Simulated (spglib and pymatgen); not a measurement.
**Cs$_{2}$KPdF$_{6}$ in Fm-3m**

Space group Fm-3m (No. 225); a = b = c = 9.328 Å, α = β = γ = 90.00°

```
atom  site  symmetry       x       y       z
----  ----  --------  ------  ------  ------
K       4b      m-3m  0.5000  0.5000  0.5000
Cs      8c      -43m  0.2500  0.2500  0.2500
Pd      4a      m-3m  0.0000  0.0000  0.0000
F      24e      4m.m  0.0000  0.0000  0.2220
```

Q: Describe the stacking of atomic layers parallel to (211) and the surface mesh of an ideal cut.

A: Surface mesh 6.596 Å × 16.156 Å, angle 90.0°, area 106.56 Å². The stacking repeats (up to a lateral shift) every 1.904 Å. Layers (atoms within 0.1 Å grouped), per mesh:

```tsv
layer	height (Å)	atoms	gap to next (Å)
1	0.00	F	0.21
2	0.21	Cs2 K Pd	0.21
3	0.43	F	0.63
4	1.06	F2	0.21
5	1.27	F2	0.63
```

Structure: Materials Project mp-1113037, relaxed with DFT. By spglib and pymatgen, symprec 0.01 Å.
